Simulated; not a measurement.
# NbP structure problem

An unreduced description of a crystal follows.

```
CELL_PARAMETERS angstrom
      3.21415    -5.23185     0.89479
     -2.89954     2.00666     0.63285
     -5.00021    -0.69268    -0.43267
ATOMIC_POSITIONS crystal
  Nb 0.79469 0.67066 0.49051
  P  0.79469 0.67066 0.99051
```

**Question.** Find the space group, the conventional cell and the occupied Wyckoff positions.

**Answer.** Cubic, point group m-3m, Pearson symbol cF8, rock salt structure; the primitive cell holds 2 atoms. Sites, in one of the equivalent choices of origin:

Space group Fm-3m (No. 225); a = b = c = 5.0665 Å, α = β = γ = 90.00°

```
atom  site  symmetry       x       y       z
----  ----  --------  ------  ------  ------
P       4a      m-3m  0.0000  0.0000  0.0000
Nb      4b      m-3m  0.5000  0.5000  0.5000
```

Cell and atoms are relaxed ones (r2SCAN, not spin-polarised, no dispersion term). These elements were put into this structure type; it need not be a real phase. Worked out with spglib and pymatgen to 0.01 Å.
